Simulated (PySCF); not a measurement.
NiO2, SMILES [O]=[Ni]=[O], multiplicity 1.

Geometry optimised at B3LYP-D3(BJ)/def2-TZVP. The geometry has at least one imaginary mode, so it is a saddle point at that level. The multiplicity is an assumed one; other spin states were not compared.

Two levels are set side by side: TDA-PBE/def2-TZVPD (PySCF) and TDA-B3LYP/def2-TZVPD (PySCF). Vertical, same geometry. The lowest singlet is HOMO→LUMO 99 % with PBE and HOMO→LUMO 97 % with the other functional; states are paired by order. Differences are taken from unrounded values.

```csv
quantity,TDA-B3LYP
lowest singlet excitation (eV),0.47
lowest triplet excitation (TDA) (eV),0.81
```

### Question
What does TDA-PBE give, and how far is it from TDA-B3LYP? (An estimate is asked for; the answer gives what the named calculation found.)

### Answer

```csv
quantity,TDA-PBE,TDA-PBE minus TDA-B3LYP
lowest singlet excitation (eV),0.63,0.16
lowest triplet excitation (TDA) (eV),0.13,-0.68
```

Rough cost on one machine, each run with all the roots and properties that it gave: TDA-B3LYP against TDA-PBE within a factor of 2.
